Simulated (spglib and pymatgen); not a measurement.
Space group Immm (No. 71); a = 3.022 Å, b = 3.095 Å, c = 12.875 Å, α = β = γ = 90.00°

| atom | site | symmetry | x | y | z |
|---|---|---|---|---|---|
| Mn | 4i | mm2 | 0.0000 | 0.0000 | 0.1864 |
| B | 4i | mm2 | 0.0000 | 0.0000 | 0.3520 |
| B | 4j | mm2 | 0.0000 | 0.5000 | 0.0724 |
| W | 2b | mmm | 0.5000 | 0.0000 | 0.0000 |

Problem. Do the factor-group analysis of the Γ-point phonons.

Solution. Point group mmm, 7 atoms in the primitive cell, 21 modes. Γ = 3Ag + 3B2g + 3B3g + 4B1u + 4B2u + 4B3u. Acoustic: B1u + B2u + B3u. IR active: 3B1u + 3B2u + 3B3u. Raman active: 3Ag + 3B2g + 3B3g. Silent: none. (Labels as in phonopy's character tables, standard setting.)

Problem. Which tensor components does the point group allow?

Solution. 
| Property | Result |
|---|---|
| Point group | mmm |
| Centre of inversion | yes |
| Chiral (Sohncke) group | no |
| Spontaneous polarisation | forbidden |
| Dielectric tensor | 3 independent; non-zero ε11, ε22, ε33 |
| Piezoelectric tensor | all zero |
| Elastic tensor | 9 independent; non-zero C11, C12, C13, C22, C23, C33, C44, C55, C66 |

(Cartesian frame: a along x, b in the xy plane; Voigt indices.)

The structure is the DFT-relaxed one (GGA, GGA+U or r2SCAN) of Materials Project entry mp-1077988. Analysis: spglib and pymatgen, 0.01 Å.
